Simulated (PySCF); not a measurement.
Si(CCH)2(H)(OH) (C4H4OSi), SMILES C#C[SiH](O)C#C. Coordinates come from a PBE-D3(BJ)/def2-SVP optimisation. This is a generated structure with no PubChem entry under its InChIKey; it may be hypothetical. Other conformers were not sampled.

Problem. Give the equilibrium geometry at PBE-D3(BJ)/def2-SVP (PySCF confirms it by a frequency run) as bond lengths and angles, and its point group. (Estimate from the structure and the level; the computed values follow.)

Solution. Several could match; the one computed here: point group Cs.
Atoms: Si1 O2 C3 C4 C5 C6 H7 H8 H9 H10. Bonds (Å): Si1–O2 1.675, Si1–C3 1.840, Si1–C5 1.840, Si1–H7 1.491, O2–H8 0.973, C3–C4 1.229, C4–H9 1.083, C5–C6 1.229, C6–H10 1.083. Bond angles (°): O2–Si1–C3 111.6, O2–Si1–C5 111.6, O2–Si1–H7 105.2, C3–Si1–C5 107.3, C3–Si1–H7 110.6, C5–Si1–H7 110.6, Si1–O2–H8 115.0, Si1–C3–C4 179.1, C3–C4–H9 179.8, Si1–C5–C6 179.1, C5–C6–H10 179.8.
